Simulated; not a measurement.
## Sensitivity of the G0W0 gap of MoSO (2H monolayer (Janus))

Aim: change settings of a G0W0 run on MoSO (2H monolayer (Janus)) and see what moves.

Method: G0W0 on PBE, plane waves, PAW; PAW set soft_1.

This is a report of a sequence of runs, with most program output left out.

In doubt: GW ran without a cut-off Coulomb interaction for the vacuum (step 4), so the values of those runs are not to be relied on.

### 1. The structure

The cell holds 3 atoms: 1 Mo, 1 O and 1 S. Its edges and angles: a = 3.000 Å, b = 3.000 Å, c = 28.800 Å, α = 90.0°, β = 90.0°, γ = 120.0°. Vacuum lies along c.

The structure was relaxed with PBE. The runs that relaxed it are not among those shown. The Coulomb interaction is cut off across the vacuum.

### 2. The base run: 3×3×1 mesh, 202 empty bands, screening to 54 eV, PAW set soft_1 files

Now the one-shot GW correction: screening in the RPA, then the self-energy of the levels asked for. This step takes PAW set soft_1 files.

Input file input.yaml:

```yaml
crystal:
  lattice:
    - [3.0000149636, 0.0, 0.0]
    - [-1.5000074818, 2.5980891702, 0.0]
    - [0.0, 0.0, 28.8]
  atoms:
    - { symbol: Mo, position: [0.3333333333, 0.6666666667, 0.5083329186] }
    - { symbol: O, position: [0.6666666667, 0.3333333333, 0.5482210235] }
    - { symbol: S, position: [0.6666666667, 0.3333333333, 0.4517789765] }
  periodic: [true, true, false]
kpoints:
  mp_grid: { grid: [3, 3, 1] }
hamiltonian:
  xc: pbe
  pseudopotentials: { kind: paw, paw: { folder: soft_1 } }
scf:
  occupations: { method: fixed }
gw:
  n_empty_bands: 202
  ecut_chi: 54.0
  qp_bands: [v2, c2]
  qp_kpoints: band_edges
  screening: { model: contour_deformation }
```

Started as:

```
dft run input.yaml --threads 4 --pin off --max-ram 17510MiB --backend cpu --events-out ev --progress --plain --runs-dir out
```

Run time: 9.9 s. Hardware: 4 threads of Arm Neoverse V2, shared host; peak memory 1.1 GiB.

Numbers from this step:

* bands summed: 215
* plane waves in the screening matrix: 197
* q-points in the mesh: 9
* G0W0 gap on the mesh: 1.780 eV
* k of the valence top: 0, 0, 0
* k of the conduction bottom: 0.3333, 0.3333, 0
* starting gap on the mesh: 1.099 eV
* Z at the valence top: 0.6997
* Z at the conduction bottom: 0.6974
* least direct G0W0 gap on the computed points: 2.776 eV

The gap on the mesh goes from 1.10 eV to 1.78 eV, a correction of +0.68 eV. Between the two edge states, bare exchange in place of the xc potential would open the gap by 6.83 eV, and correlation takes back 6.15 eV.

### 3. Variant: taller cell

The cell differs from the one that the last finished run ended in (c 28.800 → 40.800 Å).

input.yaml, the sections that differ from step 2:

```yaml
crystal:
  lattice:
    - [3.0000149636, 0.0, 0.0]
    - [-1.5000074818, 2.5980891702, 0.0]
    - [0.0, 0.0, 40.8]
  atoms:
    - { symbol: Mo, position: [0.3333333333, 0.6666666667, 0.5058820602] }
    - { symbol: O, position: [0.6666666667, 0.3333333333, 0.5340383696] }
    - { symbol: S, position: [0.6666666667, 0.3333333333, 0.4659616304] }
  periodic: [true, true, false]
gw:
  n_empty_bands: 286
  ecut_chi: 54.0
  qp_bands: [v2, c2]
  qp_kpoints: band_edges
  screening: { model: contour_deformation }
# kpoints, hamiltonian, scf: as in step 2
```

Elapsed: 23 s, on 4 threads; peak memory 1.8 GiB; 82 s of CPU time.

The G0W0 gap on the mesh is 1.781 eV.

Against the base:

```tsv
setting	base	variant
empty bands	202	286
cell height (Å)	28.8	40.8
```

```tsv
quantity	variant	base
starting gap on the mesh	1.099	1.099
G0W0 gap on the mesh	1.781	1.780
least direct G0W0 gap on the computed points	2.777	2.776
Z at the valence top	0.700	0.700
Z at the conduction bottom	0.697	0.697
```

### 4. Variant: repeated sheets, Coulomb interaction not cut

The cell differs from the one that the last finished run ended in (c 40.800 → 18.800 Å).

input.yaml, the sections that differ from step 3:

```yaml
crystal:
  lattice:
    - [3.0000149636, 0.0, 0.0]
    - [-1.5000074818, 2.5980891702, 0.0]
    - [0.0, 0.0, 18.8]
  atoms:
    - { symbol: Mo, position: [0.3333333333, 0.6666666667, 0.5127653222] }
    - { symbol: O, position: [0.6666666667, 0.3333333333, 0.5738705042] }
    - { symbol: S, position: [0.6666666667, 0.3333333333, 0.4261294958] }
  periodic: [true, true, true]
gw:
  n_empty_bands: 132
  ecut_chi: 54.0
  qp_bands: [v2, c2]
  qp_kpoints: band_edges
  screening: { model: contour_deformation }
# kpoints, hamiltonian, scf: as in step 3
```

The job ended after 3.7 s (4 threads; peak memory 0.62 GiB).

Against the base:

```tsv
setting	base	variant
empty bands	202	132
cell height (Å)	28.8	18.8
Coulomb cut-off	across the vacuum	none
```

```tsv
quantity	variant	base
starting gap on the mesh	1.107	1.099
G0W0 gap on the mesh	1.771	1.780
least direct G0W0 gap on the computed points	2.736	2.776
Z at the valence top	0.701	0.700
Z at the conduction bottom	0.699	0.697
```

### 5. What came out

```yaml
base: 1.78 eV, 9.9 s
taller_cell: 1.78 eV, 23 s
repeated_sheets_coulomb_interaction_not_cut: 1.77 eV, 3.7 s
```

Taller cell: the gap moves by +0.0003 eV and the time by a factor of 2.3. The variant differs from the base in empty bands and cell height together, so the change can't be laid to one of them. Repeated sheets, Coulomb interaction not cut: the gap moves by −0.01 eV and the time by a factor of 0.38; such settings are too crude to quote. The variant differs from the base in empty bands, cell height and Coulomb cut-off together, so the change can't be laid to one of them. All runs here use a coarse mesh and modest cutoffs; they test settings and are not final values. Mesh or cutoff lie under what a gap needs, so these runs test behaviour and cost; their gaps are not to be quoted. The mesh in the plane is coarse for a sheet; gap and any exciton binding can still move on denser ones. The many-body steps are scalar-relativistic: spin-orbit coupling is not in them.

[Paths, hosts, dates, memory and timing lines, banners, echoed tables and standing remarks are left out of the program output.]

[Logs are printed without paths, hosts, clocks, repeated set-up lines and the standing remarks that a program may print on its own settings, such as how far it seeks lower states.]

[Runs of the session that timed out or met a known fault of the program may be left out.]

[Cells called generated may have been cut or substituted from an entry of the Crystallography Open Database or the Materials Project.]

[Hosts, paths, dates, database ids (printed as entryN), source tags and the programs' standing remarks are cut or masked in the printed files.]
